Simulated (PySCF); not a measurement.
Gas-phase reaction: 2 GaH + 4 C2H6 + N2 = 2 Ga(CH3)2NH2 + C4H10 (n-butane)

Method: PySCF energies plus ideal-gas RRHO corrections (1 bar). † marks an energy on the PBE0/def2-TZVP geometry and frequencies. MP2 freezes the core. All species are closed-shell singlets. Ga: all electrons, no relativistic terms. GaH, Ga(CH3)2NH2: computed as isolated molecules; such fragments, hydroxides, amides, oligomers or adducts are transient or little studied in the gas. MP2 isn't extrapolated to the basis-set limit.

```json
[
 {"level": "BLYP/def2-TZVP†", "ΔH°(298 K), kJ": "-194"},
 {"level": "M06-2X/def2-TZVP†", "ΔH°(298 K), kJ": "-354"},
 {"level": "MP2/def2-TZVPP†", "ΔH°(298 K), kJ": "…"},
 {"level": "r2SCAN/def2-TZVP†", "ΔH°(298 K), kJ": "…"},
 {"level": "ωB97M-V/def2-TZVP†", "ΔH°(298 K), kJ": "-319"},
 {"level": "ωB97X-V/def2-TZVP†", "ΔH°(298 K), kJ": "…"}
]
```

Some entries are withheld; supply them.


- MP2/def2-TZVPP†, ΔH°(298 K), kJ: -404
- r2SCAN/def2-TZVP†, ΔH°(298 K), kJ: -376
- ωB97X-V/def2-TZVP†, ΔH°(298 K), kJ: -344
